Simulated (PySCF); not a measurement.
Gas-phase reaction: Al₂H₆ + 2 HCl → 2 AlCl + 4 H₂

Computed with PySCF and rigid-rotor harmonic-oscillator thermochemistry at 1 bar. † marks an energy on the PBE0/def2-TZVP geometry and frequencies; other levels use their own. MP2 and CCSD(T) freeze the core. 6-31G* has spherical d functions here. All species are closed-shell singlets. B3LYP is the form with VWN-RPA correlation. Al₂H₆: computed as isolated molecules; such fragments, hydroxides, amides, oligomers or adducts are transient or little studied in the gas. MP2 isn't extrapolated to the basis-set limit; its ΔH°(298 K) is -4.2 kJ in def2-SVP and -28.0 kJ in def2-TZVPP. CCSD(T) isn't extrapolated to the basis-set limit; its ΔH°(298 K) is -9.2 kJ in def2-SVP and -23.5 kJ in def2-TZVPP. The harmonic model lacks anharmonicity and excited electronic states, which grow with temperature; levels with a mode under 35 cm⁻¹ are left out.

| level | ΔE electronic, kJ | ΔH°(298 K), kJ | ΔS°(298 K), J/K | ΔG°(1400 K), kJ |
|---|---|---|---|---|
| B3LYP/def2-TZVP† | -35 | -54 | 329 | -528 |
| CCSD(T)/def2-SVP† | 10 | -9 | 329 | -484 |
| HF/6-31G* | -31 | -52 | 331 | -533 |
| HF/def2-TZVP† | -8 | -26 | 329 | -501 |
| MP2/def2-SVP† | 15 | -4 | 329 | -479 |
| MP2/def2-TZVPP† | -9 | -28 | 329 | -502 |
| PBE/def2-SVP | 6 | -12 | 329 | -485 |
| r2SCAN/def2-TZVP† | 16 | -3 | 329 | -478 |
| LDA/def2-TZVP† | 55 | 36 | 329 | -438 |
ΔH° is lowest at B3LYP/def2-TZVP† and highest at LDA/def2-TZVP†. No reference value is set beside these.
